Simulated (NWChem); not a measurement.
System: C₄H₄ClF; SMILES C=C/C=C(\F)Cl

```xyz
10

C      0.4736    -3.1225     0.0000
C     -0.1898    -1.9427     0.0000
C      0.4593    -0.6451     0.0000
C     -0.2143     0.5297     0.0000
F     -1.5480     0.5960     0.0000
Cl     0.5285     2.0880     0.0000
H      1.5751    -3.1624     0.0000
H     -0.0658    -4.0809     0.0000
H     -1.2928    -1.9412     0.0000
H      1.5578    -0.5912     0.0000
```
Atoms are numbered in this order, from 1.

Results from NWChem. Pople sets run with spherical d functions. STO-3G and 3-21G are far too small for this property and stand as cheap habits. The geometry was optimised at PBE-D3(BJ)/def2-SVP. Vertical excitations in the gas phase; the lowest state need not have the same character in each row.

```csv
level,basis functions,"lowest excitation, singlet (eV)",oscillator strength of that lowest state,"lowest state with f > 0.02, singlet (eV)",orbital gap (eV)
"PBE/3-21G, TDA",66,?,0.002,?,?
"PBE/6-31G*, TDA",96,5.38,0.001,5.86,3.67
"PBE/6-31+G*, TDA",120,5.19,0.000,5.51,3.61
"PBE/def2-SVP, TDA",108,5.77,0.757,5.77,3.64
```

**Question.** Fill in the missing entries.

**Answer.** 
- PBE/3-21G, TDA, lowest excitation, singlet (eV): 5.69
- PBE/3-21G, TDA, lowest state with f > 0.02, singlet (eV): 6.02
- PBE/3-21G, TDA, orbital gap (eV): 3.76
